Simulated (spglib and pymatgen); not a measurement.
Tl4Bi in R-3m

```cif
data_Bi3Tl12
_chemical_formula_sum 'Tl12 Bi3'
_space_group_name_H-M_alt 'R-3m :H'
_space_group_IT_number 166
_space_group_name_Hall '-R 3 2"'
_cell_length_a 3.49825
_cell_length_b 3.49825
_cell_length_c 44.68452
_cell_angle_alpha 90.000
_cell_angle_beta 90.000
_cell_angle_gamma 120.000
loop_
_atom_site_label
_atom_site_type_symbol
_atom_site_symmetry_multiplicity
_atom_site_Wyckoff_symbol
_atom_site_fract_x
_atom_site_fract_y
_atom_site_fract_z
_atom_site_occupancy
Tl1 Tl 6 c 0.00000 0.00000 0.39977 1
Tl2 Tl 6 c 0.00000 0.00000 0.20023 1
Bi1 Bi 3 a 0.00000 0.00000 0.00000 1
```

Task: What layers does a cut along (001) meet, and what is the surface unit cell?

Result: Surface mesh 3.498 Å × 3.498 Å, angle 120.0°, area 10.60 Å². The stacking repeats (up to a lateral shift) every 14.895 Å. Layers (atoms within 0.1 Å grouped), per mesh:

```csv
layer,height (Å),atoms,gap to next (Å)
1,0.00,Tl,2.98
2,2.98,Tl,2.97
3,5.95,Bi,2.97
4,8.92,Tl,2.98
5,11.90,Tl,3.00
```

Structure: Materials Project mp-1216575, relaxed with DFT. (spglib and pymatgen; tolerance 0.01 Å.)
